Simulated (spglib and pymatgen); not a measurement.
## BaO10 in P4/mcc

Space group P4/mcc (No. 124); a = b = 6.0584 Å, c = 9.4929 Å, α = β = γ = 90.00°

```
atom  site  symmetry       x       y       z
----  ----  --------  ------  ------  ------
Ba      2a       422  0.0000  0.0000  0.2500
O       4h       4..  0.5000  0.5000  0.1853
O      16n         1  0.3480  0.0739  0.0668
```

All Ba atoms are moved by 0.15 Å along [110], the rest is kept.

Problem. Give the symmetry of the changed crystal and its independent sites.

Solution. Orthorhombic, point group mm2 (order 4, from 16), Pearson symbol oS44. Geometry alone; nothing is said of energy. Sites in one of the equivalent settings:

Space group Ama2 (No. 40); a = 9.493 Å, b = c = 8.568 Å, α = β = γ = 90.00°

```tsv
atom	site	symmetry	x	y	z
Ba	4a	..2	0.0000	0.0000	0.0175
O	8c	1	0.0647	0.0000	0.5000
O	8c	1	0.6832	0.1370	0.2110
O	8c	1	0.1832	0.1370	0.7890
O	8c	1	0.1832	0.2890	0.3630
O	8c	1	0.1832	0.2110	0.1370
```

Coordinates from mp-1182576 of the Materials Project (computed, not measured). By spglib and pymatgen, symprec 0.01 Å.
